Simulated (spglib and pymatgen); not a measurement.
# InSn$_{2}$Te$_{3}$ in P-3m1

Space group P-3m1 (No. 164); a = b = 4.460 Å, c = 11.001 Å, α = β = 90.00°, γ = 120.00°

```tsv
atom	site	symmetry	x	y	z
In	1a	-3m.	0.0000	0.0000	0.0000
Sn	2d	3m.	0.6667	0.3333	0.3313
Te	2d	3m.	0.3333	0.6667	0.1658
Te	1b	-3m.	0.0000	0.0000	0.5000
```

Task: Do the factor-group analysis of the Γ-point phonons.

Result: Point group -3m, 6 atoms in the primitive cell, 18 modes. Γ = 2A1g + 2Eg + 4A2u + 4Eu. Acoustic: A2u + Eu. IR active: 3A2u + 3Eu. Raman active: 2A1g + 2Eg. Silent: none. (Labels as in phonopy's character tables, standard setting.)

Coordinates from mp-1223682 of the Materials Project (computed, not measured). By spglib and pymatgen, symprec 0.01 Å.
